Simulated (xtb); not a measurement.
Al13- (charge -1, multiplicity 1), GFN2-xTB (xtb 6.7.1). Convergence was not reached.

```
xtb start.xyz --ohess tight --gfn 2 --chrg -1 --uhf 0 --iterations 400

# start.xyz
13

Al     0.019600    -0.024200     0.003600
Al    -1.276800     2.043200     1.149300
Al     0.820500     2.447200    -0.662800
Al    -0.809000    -2.444600     0.649400
Al     1.610000    -1.443800     1.556100
Al    -1.618200     1.444700    -1.570100
Al     1.357300     1.338700     1.875000
Al    -0.778500    -0.348900     2.518900
Al     1.267800    -2.039700    -1.133300
Al    -1.352000    -1.340400    -1.865800
Al     0.783600     0.354100    -2.516300
Al     2.628900     0.296700    -0.390800
Al    -2.652900    -0.282800     0.386800
```

The last lines of the output:

```
        17        1.9999           -0.0908863              -2.4731
        18        1.5320           -0.0828569              -2.2547
        19        1.5273           -0.0828445              -2.2543
        20        1.4891           -0.0827466              -2.2516 (HOMO)
        21        1.4520           -0.0826560              -2.2492 (LUMO)
        22                         -0.0631107              -1.7173
        23                         -0.0631028              -1.7171
        24                         -0.0626487              -1.7048
        25                         -0.0476014              -1.2953
       ...                                ...                  ...
       117                          2.5728146              70.0098
      -------------------------------------------------------------
                  HL-Gap            0.0000905 Eh            0.0025 eV
             Fermi-level           -0.0817303 Eh           -2.2240 eV


         :::::::::::::::::::::::::::::::::::::::::::::::::::::
         ::                     SUMMARY                     ::
         :::::::::::::::::::::::::::::::::::::::::::::::::::::
         :: total energy             -13.533101893460 Eh    ::
         :: gradient norm                         NaN Eh/a0 ::
         :: HOMO-LUMO gap              0.002463288874 eV    ::
         ::.................................................::
         :: SCC energy               -13.611657426975 Eh    ::
         :: -> isotropic ES            0.042426009993 Eh    ::
         :: -> anisotropic ES         -0.029515629125 Eh    ::
         :: -> anisotropic XC         -0.194109151143 Eh    ::
         :: -> dispersion             -0.023612727521 Eh    ::
         :: repulsion energy           0.078555533515 Eh    ::
         :: add. restraining           0.000000000000 Eh    ::
         :: total charge              -0.999999999999 e     ::
         :::::::::::::::::::::::::::::::::::::::::::::::::::::

last geometry written to: xtblast.xyz

########################################################################
[ERROR] Program stopped due to fatal error
-5- Geometry optimization failed
-4- xtb_geoopt: Trying to recover from failed geometry optimization
-3- xtb_geoopt: Geometry optimization did not converge
-2- optimizer_ancopt: Could not relax/optimize structure
-1- optimizer_relax: internal rational function error
########################################################################
```
